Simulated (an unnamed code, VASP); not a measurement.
# CrCuO4: VASP beside the unnamed code

Wanted: the spread between two codes on one cell, functional and k mesh. The cell is taken from a series of VASP runs on this material, whose earlier steps may have relaxed, scaled or displaced it; both programs get it as it stands.

Program: the unnamed code. Level of theory: plane waves, with VASP 6.6.1 beside it; band structure at PBEsol with D3(BJ), DFT+U, single point at PBEsol with D3(BJ), DFT+U and electric field gradients at PBEsol with D3(BJ), DFT+U. Results are calculated unless marked as measured.

### Step 1. The structure

It takes space group Cmcm (No. 63, orthorhombic). Conventional cell: a = 5.397 Å, b = 8.623 Å, c = 5.806 Å, α = 90.00°, β = 90.00°, γ = 90.00°. Cr has 4 O at 1.59 to 1.72 Å nearest. Nearest to Cu lie 6 O at 1.94 to 2.26 Å. O has 1 Cr at 1.72 Å and 2 Cu at 1.94 Å nearest. O has 1 Cr at 1.59 Å and 1 Cu at 2.26 Å nearest. Farther neighbours and most contacts between anions are not listed.

### Step 2. VASP: band structure, PBEsol with D3(BJ), DFT+U

With cell and atoms fixed, the geometry can't cause a difference; cores, projectors, grids and the points listed under the comparison can.

Lines of VASP's logs that name or quote its potential files are left out.

INCAR reads:

```
SYSTEM = CrCuO4
PREC = Accurate
ENCUT = 520
EDIFF = 1E-06
NELM = 100
ISMEAR = 0
SIGMA = 0.05
LREAL = .FALSE.
ALGO = Normal
GGA = PS
IVDW = 12
NBANDS = 83
ISPIN = 2
MAGMOM = -0.015 -0.015 -0.67 -0.67 -0.102 -0.102 -0.102 -0.102 -0.035 -0.035 -0.035 -0.035
LDAU = .TRUE.
LDAUTYPE = 2
LDAUL = 2 2 -1
LDAUU = 4 4 0
LDAUJ = 0 0 0
LDAUPRINT = 1
LASPH = .TRUE.
LMAXMIX = 4
LORBIT = 11
LWAVE = .FALSE.
LCHARG = .FALSE.
KPAR = 8
```

POSCAR reads:

```
CrCuO4
1.0
    2.6986580618     -4.3113553314      0.0000000000
    2.6986580618      4.3113553314      0.0000000000
    0.0000000000      0.0000000000      5.8064337581
Cr Cu O
2 2 8
Direct
    0.6313759221      0.3686240779      0.2500000000
    0.3686240779      0.6313759221      0.7500000000
    0.0000000000      0.0000000000      0.5000000000
    0.0000000000      0.0000000000      0.0000000000
    0.7446786813      0.7805762232      0.7500000000
    0.2553213187      0.2194237768      0.2500000000
    0.7805762232      0.7446786813      0.2500000000
    0.2194237768      0.2553213187      0.7500000000
    0.2615208620      0.7384791380      0.9737275210
    0.7384791380      0.2615208620      0.4737275210
    0.2615208620      0.7384791380      0.5262724790
    0.7384791380      0.2615208620      0.0262724790
```

KPOINTS reads:

```
Automatic mesh
0
Gamma
5 5 4
0 0 0
```

KPOINTS_OPT reads:

```
Line mode
12
Line-mode
Reciprocal
  0.00000000   0.00000000   0.00000000 GAMMA
  0.34795082   0.34795082   0.00000000 X

  0.34795082   0.34795082   0.00000000 X
  0.00000000   0.50000000   0.00000000 S

  0.00000000   0.50000000   0.00000000 S
  0.00000000   0.50000000   0.50000000 R

  0.00000000   0.50000000   0.50000000 R
  0.34795082   0.34795082   0.50000000 A

  0.34795082   0.34795082   0.50000000 A
  0.00000000   0.00000000   0.50000000 Z

  0.00000000   0.00000000   0.50000000 Z
  0.00000000   0.00000000   0.00000000 GAMMA

  0.00000000   0.00000000   0.00000000 GAMMA
 -0.50000000   0.50000000   0.00000000 Y

 -0.50000000   0.50000000   0.00000000 Y
 -0.34795082   0.65204918   0.00000000 X1

 -0.34795082   0.65204918   0.00000000 X1
 -0.34795082   0.65204918   0.50000000 A1

 -0.34795082   0.65204918   0.50000000 A1
 -0.50000000   0.50000000   0.50000000 T

 -0.50000000   0.50000000   0.50000000 T
 -0.50000000   0.50000000   0.00000000 Y

  0.00000000   0.00000000   0.50000000 Z
 -0.50000000   0.50000000   0.50000000 T
```

Potentials, in the order of the species: Cr_pv, Cu and O (PBE family, release 64).

Run with:

```bash
$ mpirun -np 8 vasp_std
```

Numbers of over 12 decimals in the logs are rounded to 6 here.

Output:

```text
[banner, memory and clock lines left out]
running    8 mpi-ranks, on    1 nodes
 distrk:  each k-point on    1 cores,    8 groups
 distr:  one band on    1 cores,    1 groups

 POSCAR found type information on POSCAR CrCuO
 POSCAR found :  3 types and      12 ions
|                                                                             |
|           W    W    AA    RRRRR   N    N  II  N    N   GGGG   !!!           |
|           W    W   A  A   R    R  NN   N  II  NN   N  G    G  !!!           |
|           W    W  A    A  R    R  N N  N  II  N N  N  G       !!!           |
|           W WW W  AAAAAA  RRRRR   N  N N  II  N  N N  G  GGG   !            |
|           WW  WW  A    A  R   R   N   NN  II  N   NN  G    G                |
|           W    W  A    A  R    R  N    N  II  N    N   GGGG   !!!           |
|                                                                             |
|     For optimal performance we recommend to set                             |
|       NCORE = 2 up to number-of-cores-per-socket                            |
|     NCORE specifies how many cores store one orbital (NPAR=cpu/NCORE).      |
|     This setting can greatly improve the performance of VASP for DFT.       |
|     The default, NCORE=1 might be grossly inefficient on modern             |
|     multi-core architectures or massively parallel machines. Do your        |
|     Unfortunately you need to use the default for GW and RPA                |
|     calculations (for HF NCORE is supported but not extensively tested      |
|     yet).                                                                   |
|                                                                             |

|                                                                             |
|               ----> ADVICE to this user running VASP <----                  |
|                                                                             |
|     You enforced a specific xc type in the INCAR file but a different       |
|     [... a line on the potential file left out ...]
|     I HOPE YOU KNOW WHAT YOU ARE DOING!                                     |
|                                                                             |

 LDA part: xc-table for (Slater+PW92), standard interpolation
 POSCAR, INCAR and KPOINTS ok, starting setup
 FFT: planning ... GRIDC
 FFT: planning ... GRID_SOFT
 FFT: planning ... GRID
 WAVECAR not read
 entering main loop
       N       E                     dE             d eps       ncg     rms          rms(c)
DAV:   1     0.125369164505E+04    0.12537E+04   -0.43064E+04  9685   0.143E+03
DAV:   2     0.107030285722E+03   -0.11467E+04   -0.99643E+03  9380   0.423E+02
DAV:   3    -0.920996190921E+02   -0.19913E+03   -0.17977E+03  9576   0.173E+02
DAV:   4    -0.102690183480E+03   -0.10591E+02   -0.10379E+02 10808   0.441E+01
DAV:   5    -0.102991254942E+03   -0.30107E+00   -0.29886E+00 11000   0.835E+00    0.717E+01
DAV:   6    -0.122556156275E+03   -0.19565E+02   -0.78708E+01 12333   0.113E+02    0.148E+03
DAV:   7    -0.119274043061E+03    0.32821E+01   -0.20591E+01  9461   0.191E+01    0.148E+03
DAV:   8    -0.147944361827E+03   -0.28670E+02   -0.35225E+00 12776   0.255E+01    0.147E+03
DAV:   9    -0.127075632143E+03    0.20869E+02   -0.32399E+01 11718   0.403E+01    0.138E+03
DAV:  10    -0.124869352426E+03    0.22063E+01   -0.40271E+01 12294   0.397E+01    0.126E+03
DAV:  11    -0.305710563265E+03   -0.18084E+03   -0.28695E+02 10405   0.763E+01    0.771E+02
DAV:  12    -0.954763204806E+02    0.21023E+03   -0.32262E+02 10736   0.113E+02    0.324E+02
DAV:  13    -0.896805722326E+02    0.57957E+01   -0.20266E+01  9953   0.241E+01    0.339E+02
DAV:  14    -0.841068119992E+02    0.55738E+01   -0.40953E+00 11464   0.107E+01    0.322E+02
[...]
DAV:  27    -0.747056625961E+02    0.70719E-01   -0.58765E-02 11540   0.136E+00    0.717E+00
DAV:  28    -0.746792816191E+02    0.26381E-01   -0.27006E-02 11231   0.864E-01    0.508E+00
DAV:  29    -0.746698764196E+02    0.94052E-02   -0.17611E-02 11217   0.735E-01    0.173E+00
DAV:  30    -0.746696964131E+02    0.18001E-03   -0.22212E-03 11078   0.226E-01    0.723E-01
DAV:  31    -0.746696653117E+02    0.31101E-04   -0.82379E-05 12400   0.702E-02    0.233E-01
DAV:  32    -0.746696571658E+02    0.81459E-05   -0.12898E-05 11358   0.285E-02    0.861E-02
DAV:  33    -0.746696541309E+02    0.30349E-05   -0.23073E-06  9613   0.234E-02    0.281E-02
DAV:  34    -0.746696540618E+02    0.69160E-07   -0.13048E-06  6389   0.703E-03
   1 F= -.76631107E+02 E0= -.76631107E+02  d E =-.821526E-17  mag=    -2.0000
 Start KPOINTS_OPT (optional k-point list driver)
k-point batch [1-27\144]
       N       E                     dE             ncg
DAV:   1     0.120660722985E+05   -0.36159E+05     9976
DAV:   2    -0.164606691661E+05   -0.28527E+05     9252
DAV:   3    -0.214460711194E+05   -0.49854E+04    10079
DAV:   4    -0.217393449240E+05   -0.29327E+03    11312
DAV:   5    -0.217461547546E+05   -0.68098E+01    10576
DAV:   6    -0.217463499868E+05   -0.19523E+00    10552
DAV:   7    -0.217463574252E+05   -0.74384E-02    10869
DAV:   8    -0.217463577023E+05   -0.27715E-03    10712
DAV:   9    -0.217463577157E+05   -0.13369E-04    10096
DAV:  10    -0.217463577163E+05   -0.62464E-06     6480
[...]
k-point batch [136-144\144]
       N       E                     dE             ncg
DAV:   1     0.455513520607E+05   -0.15461E+05     3301
DAV:   2     0.360228773862E+05   -0.95285E+04     3092
DAV:   3     0.343532304093E+05   -0.16696E+04     3365
DAV:   4     0.342546794660E+05   -0.98551E+02     3712
DAV:   5     0.342523980814E+05   -0.22814E+01     3440
DAV:   6     0.342523325181E+05   -0.65563E-01     3450
DAV:   7     0.342523300001E+05   -0.25180E-02     3576
DAV:   8     0.342523299148E+05   -0.85328E-04     3471
DAV:   9     0.342523299108E+05   -0.39574E-05     3272
DAV:  10     0.342523299106E+05   -0.17921E-06     2069
```

From OUTCAR (step 2):

```text
ion  position               nearest neighbor table
   1  0.631  0.369  0.250-  10 1.59  12 1.59   6 1.72   7 1.72
   2  0.369  0.631  0.750-   9 1.59  11 1.59   5 1.72   8 1.72
   3  0.000  0.000  0.500-   5 1.94   6 1.94   7 1.94   8 1.94  10 2.26  11 2.26
   4  0.000  0.000  0.000-   5 1.94   6 1.94   7 1.94   8 1.94   9 2.26  12 2.26
   5  0.745  0.781  0.750-   2 1.72   3 1.94   4 1.94
   6  0.255  0.219  0.250-   1 1.72   3 1.94   4 1.94
   7  0.781  0.745  0.250-   1 1.72   3 1.94   4 1.94
   8  0.219  0.255  0.750-   2 1.72   3 1.94   4 1.94
   9  0.262  0.738  0.974-   2 1.59   4 2.26
  10  0.738  0.262  0.474-   1 1.59   3 2.26
  11  0.262  0.738  0.526-   2 1.59   3 2.26
  12  0.738  0.262  0.026-   1 1.59   4 2.26

  LATTYP: Found a base centered orthorhombic cell.
 ALAT       =     5.3973161236
 B/A-ratio  =     1.5975922969
 C/A-ratio  =     1.0758001987

 Subroutine GETGRP returns: Found  8 space group operations
 (whereof  4 operations were pure point group operations)

The static configuration has the point symmetry C_2h.
 The point group associated with its full space group is D_2h.

 Found     27 irreducible k-points:

   k-points           NKPTS =     27   k-points in BZ     NKDIM =     27   number of bands    NBANDS=     83

   dimension x,y,z NGX =    40 NGY =   40 NGZ =   48
   dimension x,y,z NGXF=    80 NGYF=   80 NGZF=   96

   ENCUT  =  520.0 eV  38.22 Ry    6.18 a.u.   9.46  9.46 10.80*2*pi/ulx,y,z

   NELECT =      94.0000    total number of electrons

 k-points in reciprocal lattice and weights: Automatic mesh
   0.00000000  0.00000000  0.00000000       0.010
   0.20000000  0.00000000  0.00000000       0.040
   0.40000000  0.00000000  0.00000000       0.040
   0.20000000  0.20000000  0.00000000       0.020
   0.40000000  0.20000000  0.00000000       0.040
  -0.40000000  0.20000000  0.00000000       0.040
  -0.20000000  0.20000000  0.00000000       0.020
   0.40000000  0.40000000  0.00000000       0.020
  -0.40000000  0.40000000  0.00000000       0.020
[...]
0.40000000  0.40000000  0.50000000       0.020
  -0.40000000  0.40000000  0.50000000       0.020

atom =   1  type =  1  l = 2

 onsite density matrix

spin component  1

  0.4447 -0.0000 -0.0000  0.0000 -0.0000
 -0.0000  0.5790  0.0000 -0.0000  0.0000
 -0.0000  0.0000  0.4945  0.0000 -0.0618
  0.0000 -0.0000  0.0000  0.3735 -0.0000
 -0.0000  0.0000 -0.0618 -0.0000  0.4094

spin component  2

  0.4645 -0.0000 -0.0000  0.0000 -0.0000
 -0.0000  0.5778  0.0000 -0.0000  0.0000
 -0.0000  0.0000  0.4942 -0.0000 -0.0606
  0.0000 -0.0000 -0.0000  0.3755  0.0000
 -0.0000  0.0000 -0.0606  0.0000  0.3960

 occupancies and eigenvectors

  o =  0.3671  v =  0.0000  0.0000  0.0000  0.0000  0.0000  0.0000  0.0000 -0.4304 -0.0000 -0.9027      0.0000  0.0000  0.0000  0.0000  0.0000  0.0000  0.0000  0.0000  0.0000  0.0000
  o =  0.3735  v =  0.0000 -0.0000 -0.0000  1.0000 -0.0000  0.0000  0.0000  0.0000  0.0000  0.0000      0.0000  0.0000  0.0000  0.0000  0.0000  0.0000  0.0000  0.0000  0.0000  0.0000
  o =  0.3755  v =  0.0000  0.0000  0.0000  0.0000  0.0000  0.0000  0.0000 -0.0000  1.0000 -0.0000      0.0000  0.0000  0.0000  0.0000  0.0000  0.0000  0.0000  0.0000  0.0000  0.0000
  o =  0.3770  v =  0.0000  0.0000 -0.4653 -0.0000 -0.8852  0.0000  0.0000  0.0000  0.0000  0.0000      0.0000  0.0000  0.0000  0.0000  0.0000  0.0000  0.0000  0.0000  0.0000  0.0000
  o =  0.4447  v =  1.0000  0.0000  0.0000  0.0000  0.0000  0.0000  0.0000  0.0000  0.0000  0.0000      0.0000  0.0000  0.0000  0.0000  0.0000  0.0000  0.0000  0.0000  0.0000  0.0000
  o =  0.4645  v =  0.0000  0.0000  0.0000  0.0000  0.0000  1.0000  0.0000  0.0000  0.0000  0.0000      0.0000  0.0000  0.0000  0.0000  0.0000  0.0000  0.0000  0.0000  0.0000  0.0000
  o =  0.5231  v =  0.0000  0.0000  0.0000  0.0000  0.0000  0.0000 -0.0000  0.9027  0.0000 -0.4304      0.0000  0.0000  0.0000  0.0000  0.0000  0.0000  0.0000  0.0000  0.0000  0.0000
  o =  0.5270  v =  0.0000  0.0000  0.8852 -0.0000 -0.4653  0.0000  0.0000  0.0000  0.0000  0.0000      0.0000  0.0000  0.0000  0.0000  0.0000  0.0000  0.0000  0.0000  0.0000  0.0000
[...]
o =  0.9755  v =  0.0000  0.0000  0.0000  0.0000  0.0000  0.0000 -0.2282  0.8745 -0.0000 -0.4279      0.0000  0.0000  0.0000  0.0000  0.0000  0.0000  0.0000  0.0000  0.0000  0.0000
  o =  0.9797  v =  0.0000  0.0000  0.0000  0.0000  0.0000  0.0000 -0.0896  0.4188 -0.0000  0.9037      0.0000  0.0000  0.0000  0.0000  0.0000  0.0000  0.0000  0.0000  0.0000  0.0000
  o =  1.0130  v =  0.0000  0.0000  0.0000  0.0000  0.0000 -0.1318 -0.0000  0.0000  0.9913  0.0000      0.0000  0.0000  0.0000  0.0000  0.0000  0.0000  0.0000  0.0000  0.0000  0.0000

 average (electrostatic) potential at core
       1 -75.2741       2 -75.2741       3 -67.6717       4 -67.6717       5 -72.3711
       6 -72.3711       7 -72.3711       8 -72.3711       9 -72.4437      10 -72.4437
      11 -72.4437      12 -72.4437

 E-fermi :   2.6214

 spin component 1
 k-point     1 :       0.0000    0.0000    0.0000
  band No.  band energies     occupation
    ...
     42       0.6896      1.00000
     43       0.8142      1.00000
     44       1.3629      1.00000
     45       1.6195      1.00000
     46       1.7326      1.00000
     47       3.5002      0.00000
     48       3.5113      0.00000
     49       4.1196      0.00000
     50       4.8098      0.00000
     51       5.1205      0.00000
    ...

 k-point     2 :       0.2000    0.0000    0.0000
  band No.  band energies     occupation
    ...
     42       0.7070      1.00000
     43       0.8876      1.00000
     44       1.3964      1.00000
     45       1.4309      1.00000
     46       1.9136      1.00000
     47       3.5524      0.00000
     48       3.6995      0.00000
     49       4.3463      0.00000
     50       4.8457      0.00000
     51       4.9335      0.00000
    ...

 k-point     3 :       0.4000    0.0000    0.0000
  band No.  band energies     occupation
    ...
     42       0.9183      1.00000
     43       0.9433      1.00000
     44       0.9668      1.00000
     45       1.6193      1.00000
     46       2.1074      1.00000
     47       3.7757      0.00000
     48       4.0853      0.00000
     49       4.6396      0.00000
     50       4.6717      0.00000
     51       4.8635      0.00000
    ...

 k-point     4 :       0.2000    0.2000    0.0000
  band No.  band energies     occupation
    ...
     42       0.7286      1.00000
     43       0.8856      1.00000
     44       1.0015      1.00000
     45       1.6125      1.00000
     46       2.0604      1.00000
     47       3.7258      0.00000
     48       4.0783      0.00000
     49       4.6559      0.00000
     50       4.7300      0.00000
     51       4.8538      0.00000
    ...

 k-point     5 :       0.4000    0.2000    0.0000
  band No.  band energies     occupation
    ...
     42       0.9319      1.00000
     43       0.9756      1.00000
     44       0.9846      1.00000
     45       1.5875      1.00000
     46       2.1855      1.00000
     47       3.8137      0.00000
     48       4.0972      0.00000
     49       4.5259      0.00000
     50       4.7154      0.00000
     51       4.8035      0.00000
    ...

 k-point     6 :      -0.4000    0.2000    0.0000
  band No.  band energies     occupation
    ...
     42       0.8911      1.00000
     43       1.0202      1.00000
     44       1.3610      1.00000
     45       1.3847      1.00000
     46       2.1593      1.00000
     47       3.6265      0.00000
     48       3.8060      0.00000
     49       4.5056      0.00000
     50       4.6289      0.00000
     51       4.8325      0.00000
    ...

 Edisp (eV)   -1.96145

  Total      -0.01588     0.00781    -0.00997     0.00000    -0.00000     0.00000
  in kB      -0.18833     0.09259    -0.11828     0.00000    -0.00000     0.00000
  external pressure =       -0.07 kB  Pullay stress =        0.00 kB

  energy-cutoff  :      520.00
  volume of cell :      135.11
      direct lattice vectors                 reciprocal lattice vectors
     2.698658062 -4.311355331  0.000000000     0.185277271 -0.115972812  0.000000000
     2.698658062  4.311355331  0.000000000     0.185277271  0.115972812  0.000000000
     0.000000000  0.000000000  5.806433758     0.000000000  0.000000000  0.172222752

 POSITION                                       TOTAL-FORCE (eV/Angst)
 -----------------------------------------------------------------------------------
      2.69866     -1.13282      1.45161         0.000000     -0.000061      0.000000
      2.69866      1.13282      4.35483         0.000000      0.000061      0.000000
      0.00000      0.00000      2.90322         0.000000      0.000000      0.000000
      0.00000      0.00000      0.00000        -0.000000      0.000000      0.000000
      4.11614      0.15477      4.35483        -0.004149     -0.003347      0.000000
      1.28117     -0.15477      1.45161         0.004149      0.003347      0.000000
      4.11614     -0.15477      1.45161        -0.004149      0.003347      0.000000
      1.28117      0.15477      4.35483         0.004149     -0.003347      0.000000
      2.69866      2.05634      5.65388         0.000000     -0.003042      0.007067
      2.69866     -2.05634      2.75067         0.000000      0.003042      0.007067
      2.69866      2.05634      3.05577         0.000000     -0.003042     -0.007067
      2.69866     -2.05634      0.15255         0.000000      0.003042     -0.007067
 -----------------------------------------------------------------------------------
    total drift:                                0.000000     -0.000000      0.000000

  FREE ENERGIE OF THE ION-ELECTRON SYSTEM (eV)
  ---------------------------------------------------
  free  energy   TOTEN  =       -76.6311069589 eV

  energy  without entropy=      -76.6311069589  energy(sigma->0) =      -76.63110696

 total charge
# of ion       s       p       d       tot
------------------------------------------
    1        0.544   6.719   4.545  11.807
    2        0.544   6.719   4.545  11.807
    3        0.348   0.408   9.120   9.877
    4        0.348   0.408   9.120   9.877
    5        1.566   3.437   0.000   5.003
    6        1.566   3.437   0.000   5.003
    7        1.566   3.437   0.000   5.003
    8        1.566   3.437   0.000   5.003
    9        1.604   3.338   0.000   4.942
   10        1.604   3.338   0.000   4.942
   11        1.604   3.338   0.000   4.942
   12        1.604   3.338   0.000   4.942
--------------------------------------------------
tot         14.464  41.353  27.330  83.146

 magnetization (x)
# of ion       s       p       d       tot
------------------------------------------
    1       -0.002  -0.006  -0.007  -0.015
    2       -0.002  -0.006  -0.007  -0.015
    3        0.002   0.001  -0.673  -0.670
    4        0.002   0.001  -0.673  -0.670
    5       -0.009  -0.093   0.000  -0.102
    6       -0.009  -0.093   0.000  -0.102
    7       -0.009  -0.093   0.000  -0.102
    8       -0.009  -0.093   0.000  -0.102
    9       -0.000  -0.035   0.000  -0.035
   10       -0.000  -0.035   0.000  -0.035
   11       -0.000  -0.035   0.000  -0.035
   12       -0.000  -0.035   0.000  -0.035
--------------------------------------------------
tot         -0.038  -0.519  -1.359  -1.916

[... 6 further parts left out ...]
```

Experiment finds antiferromagnetic order in this phase (below 8.2 K, arxiv:1106.0662), so this ferromagnetic run describes another state. Direct gaps are counted within one spin. The valence top and the conduction bottom belong to opposite spins.

(Part 1 of 3 ends here.)

[Lines on the potential files, build, host, timing and source positions are cut from VASP's logs without a mark.]

[Logs are printed without paths, hosts, clocks, repeated set-up lines and the standing remarks that a program may print on its own settings, such as how far it seeks lower states.]

[Hosts, paths, dates, database ids (printed as entryN), source tags and the programs' standing remarks are cut or masked in the printed files.]
